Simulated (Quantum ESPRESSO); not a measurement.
**Electric field gradients in Cs(BH)$_{6}$**

```xyz
26
Lattice="0.0000 5.5997 5.5997 5.5997 0.0000 5.5997 5.5997 5.5997 0.0000" Properties=species:S:1:pos:R:3 pbc="T T T"
Cs     2.7998     2.7998     2.7998
Cs     8.3995     8.3995     8.3995
B      4.7137     1.4379     5.5997
B      6.4857     9.7615     5.5997
B      4.7137     9.7615     5.5997
B      6.4857     1.4379     5.5997
B      5.5997     4.7137     1.4379
B      5.5997     6.4857     9.7615
B      5.5997     4.7137     9.7615
B      5.5997     6.4857     1.4379
B      1.4379     5.5997     4.7137
B      9.7615     5.5997     6.4857
B      9.7615     5.5997     4.7137
B      1.4379     5.5997     6.4857
H      7.1041     2.4646     5.5997
H      4.0953     8.7347     5.5997
H      7.1041     8.7347     5.5997
H      4.0953     2.4646     5.5997
H      5.5997     7.1041     2.4646
H      5.5997     4.0953     8.7347
H      5.5997     7.1041     8.7347
H      5.5997     4.0953     2.4646
H      2.4646     5.5997     7.1041
H      8.7347     5.5997     4.0953
H      8.7347     5.5997     7.1041
H      2.4646     5.5997     4.0953
```
The cell comes from the Materials Project (a computed structure). It is Cs(BH)6 in Fm-3; whether this form has been observed was not checked. Stability against distortions was not tested.

Convention: |Vzz| is the largest principal value, η_Q = (Vxx − Vyy)/Vzz, |C_Q| = |eQVzz/h|. Cores are frozen. Against all-electron runs on small test molecules, this scheme's |Vzz| missed by +19 % on B, −3 to +1 % on H.

Quadrupole moments taken as inputs (sizes, barn, from the tables of PySCF and pymatgen): ¹³³Cs 0.00343, ¹¹B 0.0406, ²H 0.00286.

Task: What do the calculations give at each independent site (field gradients by PBE PAW (JTH datasets; density from pw.x of a modified build of Quantum ESPRESSO, gradients reconstructed from it by a script), 30 Ha, k-mesh 4×4×4 through Γ)?

Result: 
```tsv
site	site symmetry	Vzz (10²¹ V/m²)	η_Q	∣C_Q∣ (MHz)
Cs (atoms 1, 2)	23	0	–	0 (¹³³Cs)
B (atoms 3, 4, 5, 6, 7, 8, …)	m	-0.91	0.04	0.90 (¹¹B)
H (atoms 15, 16, 17, 18, 19, 20, …)	m	1.95	0.04	0.13 (²H)
```
